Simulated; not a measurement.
# ScCuSO (built on the sites of a database entry of ScCuS2): from the cell to its phonons, part 2 of 2

Wanted: phonon frequencies of ScCuSO (built on the sites of a database entry of ScCuS2) and what follows from them.

DFT LDA, scalar-relativistic, plane waves, norm-conserving pseudopotentials.

So far. Step 4 (Relaxing to small forces for the phonons, k-mesh …): The largest force component left is 0.96 meV/Å and the pressure is -0.003 GPa, within the tolerances set. The cell now holds 13.74 Å³/atom.

The structure was built from a prototype and need not be the compound's stable phase.

## Step 5: A first phonon run

The phonons are first tried on the mesh that the gap suggested.

The input, input.yaml:

```yaml
crystal:
  lattice:
    - [3.3269663896, -2.639e-06, 0.0]
    - [-1.6634809093, 2.8812387304, 0.0]
    - [0.0, 0.0, 5.7315639064]
  atoms:
    - { symbol: Sc, position: [0.0, 0.0, 0.043609255] }
    - { symbol: Cu, position: [0.3333333333, 0.6666666667, 0.4027407295] }
    - { symbol: S, position: [0.3333333333, 0.6666666667, 0.774721594] }
    - { symbol: O, position: [0.6666666667, 0.3333333333, 0.2217284215] }
kpoints:
  mp_grid: { grid: [12, 12, 6] }
hamiltonian:
  xc: lda
  pseudopotentials: { kind: nc }
scf:
  occupations: { method: fixed }
output:
  eigenvalues: true
phonons:
  method: dfpt
  dielectric: true
  rigid_motions: translations
```

Started as:

```
dft run input.yaml --threads 4 --pin off --max-ram 14336MiB --backend cpu --events-out ev --progress --plain --runs-dir out
```

Numbers of over 12 decimals in the logs are rounded to 6 here.

Log:

```text
[...]
Crystal: 4 atoms, lattice volume = 54.942 Å³
Basis set: ecut = 1251.723767 eV, 5529 PW (Γ), exchange–correlation on 80×80×144 points (8 copies of the dense FFT grid, shifted against one another)
Bands: 26, of which v1, the nominal top of the filled ones, is band 21 counted from 1 (20 counted from 0)
Symmetry: 6 space group operations
k-points: 242 of 864 (irreducible under 2 space group operations, time reversal used)
[...]
optical modes at Γ + LO–TO along q̂ = [1.0000, 0.0000, 0.0000]:
      ω (cm⁻¹)  modes    IR ((D/Å)²/amu)
[...]
optical modes at Γ + LO–TO along q̂ = [0.0000, 1.0000, 0.0000]:
      ω (cm⁻¹)  modes    IR ((D/Å)²/amu)
[...]
optical modes at Γ + LO–TO along q̂ = [0.0000, 0.0000, 1.0000]:
      ω (cm⁻¹)  modes    IR ((D/Å)²/amu)
[...]
243.31      1             0.1757
        273.98      2            51.4189
        430.38      1             6.7869
        487.85      1             5.9661
[key lines of the parts left out:]
SCF converged after 13 iterations
Free energy (F): -7225.938028 eV
Fermi energy:    11.125671 eV
```

Elapsed: 6.3 min, on 4 threads of Intel Xeon 6975P-C (Granite Rapids), shared host; peak memory 12 GiB; 24 min of CPU time.

Numbers from this step:

```yaml
sum_rule_residual_before_enforcement: 3.13e-4 eV/Å²
miss_of_the_charge_sum_rule: 0.001748 e
estimated_error_of_the_dielectric_tensor: 0.1139
estimated_error_of_the_born_charges: 0.05328 e
point_group: 3m
highest_optical_mode_at_the_zone_centre_no_lo_to_term: 473.6 cm⁻¹
lowest_optical_zone_centre_mode: -102.2 cm⁻¹
mean_high_frequency_dielectric_constant: 10.24
largest_born_charge_third_of_the_trace: 3.902 e
top_of_the_zone_centre_spectrum_with_the_field: 487.9 cm⁻¹
```

The highest optical mode at Γ without the field comes at 473.6 cm⁻¹, but the log warns of the mesh: “the force constants stand on the 12×12×6 k-mesh, whose period is 12.85 times the interband length at k = (0.0000, 0.0000, 0.0000), direct gap 0.262 eV, under 14: take them and everything formed from them as unconverged”.

## Step 6: Relaxing to small forces for the phonons, k-mesh 15×15×8

The k mesh is raised to 15×15×8 since a zone-centre run on the first mesh warned that it was too coarse for the force constants, and the cell is relaxed again on it.

input.yaml, the sections that differ from step 5:

```yaml
kpoints:
  mp_grid: { grid: [15, 15, 8] }
output:
  forces: true
  stress: true
  eigenvalues: true
relax:
  adjacent_minimum: "off"
  f_tol: 0.001
  max_steps: 60
  cell: { stress_tol: 0.01 }
# crystal, hamiltonian, scf: as in step 5
# phonons: removed
```

Log:

```text
[...]
Crystal: 4 atoms, lattice volume = 54.942 Å³
Basis set: ecut = 1251.723767 eV, 5529 PW (Γ)
Bands: 26, of which v1, the nominal top of the filled ones, is band 21 counted from 1 (20 counted from 0)
Symmetry: 6 space group operations
[...]
k-points: 192 of 1800 (time reversal used)
[...]
cell:  # Å, volume = 54.9415 Å³
    - [3.326966, -2.6390340403722094e-6, 0.0]
    - [-1.663481, 2.881239, 0.0]
    - [0.0, 0.0, 5.7315639064]
  atoms:
    - { symbol: Sc, position: [-9.251858538489118e-17, 1.7347234758152487e-17, 0.043609255] }
    - { symbol: Cu, position: [0.333333, 0.666667, 0.4027407295] }
    - { symbol: S, position: [0.333333, 0.666667, 0.774722] }
    - { symbol: O, position: [0.666667, 0.333333, 0.2217284215] }
[key lines of the parts left out:]
SCF converged after 7 iterations
Free energy (F): -7225.938082 eV
Fermi energy:    11.125550 eV
P = ⅓ Tr σ = -0.0026 GPa (-0.026 kbar)
```

Run time: 34 s. Hardware: 4 threads; peak memory 1.1 GiB.

Little changed from the start: no atom moved by 0.005 Å and no cell edge by 0.1 %.

Numbers from this step:

```yaml
pressure: -0.002638 GPa
gap_on_the_k_mesh: 0.2620 eV
direct_gap_on_mesh: 0.2620 eV
```

The largest force component left is 0.68 meV/Å and the pressure is -0.003 GPa, within the tolerances set. The cell now holds 13.74 Å³/atom.

## Step 7: Linear response at the zone centre

The zone centre is the only wavevector solved here; it holds the modes that light can see, as far as symmetry allows. The response to a homogeneous field gives the Born charges and the dielectric tensor.

Edit input.yaml of step 6 so:

```diff
@@ -18,9 +18,6 @@
 output:
-  forces: true
-  stress: true
   eigenvalues: true
-relax:
-  adjacent_minimum: "off"
-  f_tol: 0.001
-  max_steps: 60
-  cell: { stress_tol: 0.01 }
+phonons:
+  method: dfpt
+  dielectric: true
+  rigid_motions: translations
```

Log:

```text
[...]
Crystal: 4 atoms, lattice volume = 54.942 Å³
Basis set: ecut = 1251.723767 eV, 5529 PW (Γ), exchange–correlation on 80×80×144 points (8 copies of the dense FFT grid, shifted against one another)
Bands: 26, of which v1, the nominal top of the filled ones, is band 21 counted from 1 (20 counted from 0)
Symmetry: 6 space group operations
k-points: 488 of 1800 (irreducible under 2 space group operations, time reversal used)
[...]
SCF iter   1: F=—  HF=-7228.037815 eV  |F-HF|=—  |Δ(HF+E_count)|=         —  Δρ=1.21e-1  dr2=1.53e1  ethr=3.10e-3  ⟨swp⟩=4.8  Hψ=48357  notcnv=0  defer=1170
[...]
SCF iter  13: F=-7225.938083 eV  HF=-7225.938083 eV  |F-HF|=1.18e-11  |Δ(HF+E_count)|=  5.64e-11  Δρ=2.02e-7  dr2=2.44e-11  ethr=1.00e-12  ⟨swp⟩=15.6  Hψ=89188  notcnv=0
SCF 1 converged in 13 iterations: F = -7225.938083 eV  dr2 = 2.44e-11
[...]
Bands: 22, of which v1, the nominal top of the filled ones, is band 21 counted from 1 (20 counted from 0)
k-points: 1755 of 6760 (irreducible under 2 space group operations, time reversal used)
[...]
Eigensolver: Dense (1755 Hₖ)
SCF iter   1: F=—  HF=-7225.920829 eV  |F-HF|=—  |Δ(HF+E_count)|=         —  Δρ=1.75e-4  dr2=2.03e-6  ethr=1.00e-1
[...]
SCF iter   4: F=-7225.920831 eV  HF=-7225.920831 eV  |F-HF|=1.49e-9  |Δ(HF+E_count)|=   2.50e-8  Δρ=5.45e-6  dr2=7.14e-9  ethr=3.30e-10
SCF 1 converged in 4 iterations: F = -7225.920831 eV  dr2 = 7.14e-9
[...]
SCF converged after 13 iterations
Free energy (F): -7225.938083 eV
[...]
Internal energy: -7225.938083 eV  (E = F + TS)
E sigma→0 (E₀):  -7225.938083 eV
Fermi energy:    11.125550 eV
[...]
--- Band table (eV; the first three rows and the last of 488) ---
  k-point 0: bands = [... 17 lower, 9.2871, 9.7406, 11.1256, 11.1256, 11.3875, 13.3276, 13.3276, 13.4652, ... 1 higher]
  k-point 1: bands = [... 17 lower, 9.3188, 9.6100, 11.0706, 11.0706, 11.6797, 13.3172, 13.3172, 13.4835, ... 1 higher]
  k-point 2: bands = [... 17 lower, 9.4064, 9.4154, 10.9289, 10.9289, 12.2682, 13.2961, 13.2961, 13.5659, ... 1 higher]
  k-point 487: bands = [... 17 lower, 9.1991, 9.3679, 9.6606, 10.0103, 12.9420, 13.6004, 14.4567, 14.8282, ... 1 higher]
[...]
ASR residual: 3.378e-4 → 0.000e0 eV/Å²; symmetrization residual: 2.830e-4 eV/Å²
  ASR residual per site (eV/Å²): 6.97e-5 3.38e-4 7.72e-5 9.55e-5
[...]
ε∞ (high-frequency dielectric tensor):
       10.311850    -0.000000    -0.000000
       -0.000000    10.311850     0.000000
       -0.000000     0.000000    10.087409
[...]
Born effective charges Z* (e; rows j = field, columns β = displacement):
    site 0:
         4.33121   -0.00000    0.00000
        -0.00000    4.33121   -0.00000
         0.00000   -0.00000    3.04524
    site 1:
         1.11338   -0.00000    0.00000
        -0.00000    1.11338   -0.00000
         0.00000   -0.00000    0.32218
    site 2:
        -2.14081    0.00000   -0.00000
         0.00000   -2.14081    0.00000
        -0.00000   -0.00000   -1.13201
    site 3:
        -3.30378    0.00000   -0.00000
         0.00000   -3.30378    0.00000
        -0.00000    0.00000   -2.23541
  Z* charge neutrality: 1.925e-3 e pre-enforcement
[...]
optical modes at Γ without the LO–TO term, one row a degenerate level:
      ω (cm⁻¹)  modes    IR ((D/Å)²/amu)
       -102.00      2             5.3576
        240.59      2             1.4605
        241.21      1             0.3924
        274.03      2            51.4112
        387.51      1            10.6686
        473.53      1             1.8637
  optical modes at Γ + LO–TO along q̂ = [1.0000, 0.0000, 0.0000]:
      ω (cm⁻¹)  modes    IR ((D/Å)²/amu)
       -102.00      1             2.6788
        -76.80      1             0.5187
        240.59      1             0.7302
        241.21      1             0.3924
        241.45      1             0.0163
        274.03      1            25.7056
        387.51      1            10.6686
        424.00      1            28.5796
        473.53      1             1.8637
  optical modes at Γ + LO–TO along q̂ = [0.0000, 1.0000, 0.0000]:
      ω (cm⁻¹)  modes    IR ((D/Å)²/amu)
       -102.00      1             2.6788
        -76.80      1             0.5187
        240.59      1             0.7302
        241.21      1             0.3924
        241.45      1             0.0163
        274.03      1            25.7056
        387.51      1            10.6686
        424.00      1            28.5796
        473.53      1             1.8637
  optical modes at Γ + LO–TO along q̂ = [0.0000, 0.0000, 1.0000]:
      ω (cm⁻¹)  modes    IR ((D/Å)²/amu)
       -102.00      2             5.3576
        240.59      2             1.4605
        243.30      1             0.1750
        274.03      2            51.4112
        430.34      1             6.7936
        487.77      1             5.9561
```

Elapsed: 12 min, on 4 threads; peak memory 13 GiB.

Numbers from this step:

| Item | Value |
| --- | --- |
| sum-rule residual before enforcement | 3.38e-4 eV/Å² |
| miss of the charge sum rule | 0.001925 e |
| estimated error of the dielectric tensor | 0.1867 |
| estimated error of the Born charges | 0.08726 e |
| highest optical mode at the zone centre (no LO-TO term) | 473.5 cm⁻¹ |
| lowest optical zone-centre mode | -102 cm⁻¹ |
| largest Born charge (third of the trace) | 3.903 e |
| top of the zone-centre spectrum with the field | 487.8 cm⁻¹ |

Without the LO-TO term. Patterns of degenerate modes are one choice out of their space. Modes at Γ, with each element's share of the kinetic energy (negative means imaginary):

```
mode  frequency (cm⁻¹)  symmetry  Sc %  Cu %  S %  O %
   1            -102.0         E    13    58   13   16
   2            -102.0         E    13    58   13   16
   3               0.0  acoustic    29    41   20   10
   4               0.0  acoustic    29    41   20   10
   5               0.0  acoustic    29    41   20   10
   6             240.6         E    14     0   65   21
   7             240.6         E    14     0   65   21
   8             241.2        A1    20    53    2   25
   9             274.0         E    44     1    1   53
  10             274.0         E    44     1    1   53
  11             387.5        A1    34     3    1   63
  12             473.5        A1    17     4   76    2
```

Displacements in mode 2 (-102.0 cm⁻¹), the largest set to 1:
```
Sc1 -0.54 -0.09  0.00
Cu2  0.96  0.17  0.00
S3  -0.65 -0.11  0.00
O4  -1.00 -0.17  0.00
```

Displacements in mode 9 (274.0 cm⁻¹), the largest set to 1:
```
Sc1 -0.10 -0.54  0.00
Cu2  0.02  0.08  0.00
S3   0.02  0.10  0.00
O4   0.19  1.00  0.00
```

High-frequency dielectric tensor, which the program warns is not settled by the k meshes in reach. Tensor:

```
       x      y      z
x  10.31      0      0
y      0  10.31      0
z      0      0  10.09
```

Optical modes at the zone centre, without and with the macroscopic field of the longitudinal modes; each column is sorted by frequency, so a row need not hold one and the same mode. Modes with and without the field, by row:

```
rank among optical modes  no field (cm⁻¹)  q along (1, 0, 0) (cm⁻¹)  q along (0, 0, 1) (cm⁻¹)
                       1             -102                      -102                      -102
                       2             -102                     -76.8                      -102
                       3            240.6                     240.6                     240.6
                       4            240.6                     241.2                     240.6
                       5            241.2                     241.4                     243.3
                       6              274                       274                       274
                       7              274                     387.5                       274
                       8            387.5                       424                     430.3
                       9            473.5                     473.5                     487.8
```

Born charge (rows field, columns displacement) (e), principal values of the symmetric part by kind of site:

```
atom  atoms with these values    low  middle   high   mean
 Sc1                        1   3.05    4.33   4.33   3.90
 Cu2                        1   0.32    1.11   1.11   0.85
  S3                        1  -2.14   -2.14  -1.13  -1.80
  O4                        1  -3.30   -3.30  -2.24  -2.95
```

In full for O4:

```
-3.30  0.00  0.00
 0.00 -3.30  0.00
 0.00  0.00 -2.24
```

Transverse modes; imaginary modes are left out. Infrared lines, with heights relative to the strongest:

```
position (cm⁻¹)  lines merged  relative intensity
            241             2                 3.6
            274             1                 100
            388             1                  21
            474             1                 3.6
```

Before it was imposed, the acoustic sum rule was missed by 3.4e-4 eV/Å² and the charge sum rule by 0.0019 e. Small misses are needed for a sound result but don't prove that mesh and cutoff are converged. Against the first mesh the highest mode moved by -0.1 cm⁻¹. The lowest optical mode is imaginary, 102.0i cm⁻¹, so the energy falls along it.

The log warns of the k mesh: “the force constants stand on the 15×15×8 k-mesh, whose period is 13.50 times the interband length at k = (0.0000, 0.0000, 0.0000), direct gap 0.262 eV, under 14: take them and everything formed from them as unconverged”.

## Step 8: Isotope substitution, element Cu, natural mass 63.546 amu

An isotope changes the mass and not the force constants, so no new electronic calculation is needed; the shifts show which modes move this element.

The same force constants with the mass of Cu changed from 63.546 to 64.928 u (phonopy, no LO-TO term). Both lists are sorted by frequency; levels can cross, so a row need not hold one and the same mode. Modes under 3 cm⁻¹ are left out. Isotope shifts, by row:

```
    q  rank  natural mass (cm⁻¹)  changed mass (cm⁻¹)
0 0 0     1                 -102               -101.4
0 0 0     2                 -102               -101.4
0 0 0     6                240.6                239.8
0 0 0     7                240.6                240.6
0 0 0     8                241.2                240.6
0 0 0     9                  274                  274
0 0 0    10                  274                  274
0 0 0    11                387.5                387.4
0 0 0    12                473.5                473.3
```

A mode of this element alone would shift by -1.07 %. The highest zone-centre frequency without the field goes from 473.5 to 473.3 cm⁻¹ (-0.0 %).

## Step 9: Isotope substitution, element O, natural mass 15.999 amu

The same for O, from 16.00 to 18.00 u.

A mode of this element alone would shift by -5.72 %. The highest zone-centre frequency without the field goes from 473.5 to 473.0 cm⁻¹ (-0.1 %).

## Step 10: Isotope substitution, element S, natural mass 32.06 amu

The same for S, from 32.06 to 33.97 u.

A mode of this element alone would shift by -2.85 %. The highest zone-centre frequency without the field goes from 473.5 to 463.3 cm⁻¹ (-2.2 %).

## Step 11: Results

| Item | Value |
| --- | --- |
| space group after relaxation (within 0.01 Å) | P3m1 |
| volume per atom | 13.7 Å³ |
| gap on the k-mesh | 0.262 eV |
| highest optical mode at the zone centre (no LO-TO term) | 474 cm⁻¹ |
| top of the zone-centre spectrum with the field | 488 cm⁻¹ |
| lowest optical zone-centre mode | -102 cm⁻¹ |
| mean high-frequency dielectric constant | 10.2 |
| largest Born charge (third of the trace) | 3.90 e |
| imaginary modes at Γ (the only wavevector solved) | yes |

What this shows: A zone-centre mode is imaginary (102.0i cm⁻¹), so this structure is not a minimum of the energy. Without the field, the optical modes at Γ span -102 to 474 cm⁻¹ (negative means imaginary). No dispersion was computed. The highest mode in this list at Γ, 473.5 cm⁻¹, is mostly motion of S (76 % of the kinetic energy). With the macroscopic field of the longitudinal modes the top of the zone-centre spectrum lies at 488 cm⁻¹, against 474 cm⁻¹ without it. Among the real modes, the strongest infrared line is at 274 cm⁻¹. With the field response the log warns that the k mesh is coarse for the force constants too, so the frequencies may not be converged. In at least one run the field response is not settled by the k meshes in reach, so its dielectric tensor, Born charges and longitudinal modes are rough. The starting cell was built on a prototype and not taken from a measurement, so the phase need not exist. These are harmonic frequencies at zero temperature: anharmonic shifts, linewidths and thermal expansion are left out.

[Logs are printed without paths, hosts, clocks, repeated set-up lines and the standing remarks that a program may print on its own settings, such as how far it seeks lower states.]

[Hosts, paths, dates, database ids (printed as entryN), source tags and the programs' standing remarks are cut or masked in the printed files.]
